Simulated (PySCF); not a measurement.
## Computed properties of BHN, SMILES [B]=N

BHN, SMILES [B]=N (connectivity only; charge and spin as stated), charge +1, multiplicity 1. Geometry: r2SCAN-D4/def2-TZVPD. The spin state was assumed, not searched. The isomer is the one that the SMILES or the coordinates give; other isomers of the formula were not compared. The values are those of a single conformer. All values are computed for the isolated molecule unless a solvent is named; none is compared with measurement here.

**Structure.** The optimised structure has C∞v symmetry. All 4 harmonic modes at r2SCAN-D4/def2-TZVPD (PySCF) are real, so it is a minimum.

**Vibrations.** The strongest infrared lines (harmonic, unscaled, degenerate partners summed) lie at 3660 cm⁻¹ (490 km/mol, H 89 %, N 11 %), 2076 cm⁻¹ (5 km/mol, B 57 %, N 35 %), 357 cm⁻¹ (1 km/mol, H 76 %, N 19 %). The softest mode is at 357 cm⁻¹ and the zero-point energy is 9.2 kcal/mol.

**Electronic structure.** r2SCAN/def2-TZVPD (PySCF) places the frontier levels at -16.09 and -14.92 eV, a gap of 1.17 eV and a mean polarisability of 23.5 bohr³.

**Excitations.** TDA-ωB97X/def2-TZVPD (PySCF) has S1 at 1.27 eV (975 nm, f = 0.015, weak); the most intense of the 10 singlets computed lies at 12.11 eV (f = 0.20). Strengths of degenerate partners are summed. T1 (TDA) is at 0.89 eV, 0.38 eV under S1.

**NMR.** GIAO shifts at PBE0/pcSseg-2 (PySCF) (non-relativistic, atoms alike by connectivity averaged): ¹H at 2.8 ppm against TMS; ¹¹B at 502.2 ppm against BF3.
